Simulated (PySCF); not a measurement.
Gas-phase reaction: WF6 + H + N ⇌ WF4NH + F2

Computed with PySCF (xtb for GFN2) and rigid-rotor harmonic-oscillator thermochemistry at 1 bar. † marks an energy on the PBE0/def2-TZVP geometry and frequencies; other levels use their own. CCSD(T) freezes the core. Open shells (unrestricted): H (multiplicity 2), N (multiplicity 4); the rest are closed-shell singlets. GFN2 has no spin-polarisation term. W: scalar-relativistic def2 core potential, no spin-orbit coupling. WF4NH: computed as isolated molecules; such fragments, hydroxides, amides, oligomers or adducts are transient or little studied in the gas. CCSD(T) isn't extrapolated to the basis-set limit. The harmonic model lacks anharmonicity and excited electronic states, which grow with temperature; levels with a mode under 35 cm⁻¹ are left out. Soft modes under 120 cm⁻¹ make the harmonic entropy rough for WF4NH. Warning, large T1 diagnostic: WF6 (CCSD(T)/def2-SVP†).

ΔH° and ΔS° at 298 K: CCSD(T)/def2-SVP† -38 kJ, -72 J/K; GFN2-xTB -250 kJ, -80 J/K; PBE/def2-TZVP† -120 kJ, -72 J/K; PBE0/def2-SVP† -74 kJ, -72 J/K.

**Question.** With the heat capacities included, give log10 K (1 bar) at 500, 800, 1000, 1400, 1600 K from CCSD(T)/def2-SVP†, GFN2-xTB, PBE/def2-TZVP†, PBE0/def2-SVP†.

**Answer.** 
```csv
T (K),CCSD(T)/def2-SVP†,GFN2-xTB,PBE/def2-TZVP†,PBE0/def2-SVP†
500,0.1,21.8,8.7,3.8
800,-1.7,11.7,3.7,0.7
1000,-2.3,8.3,2.0,-0.4
1400,-3.0,4.4,0.0,-1.7
1600,-3.3,3.1,-0.6,-2.1
```
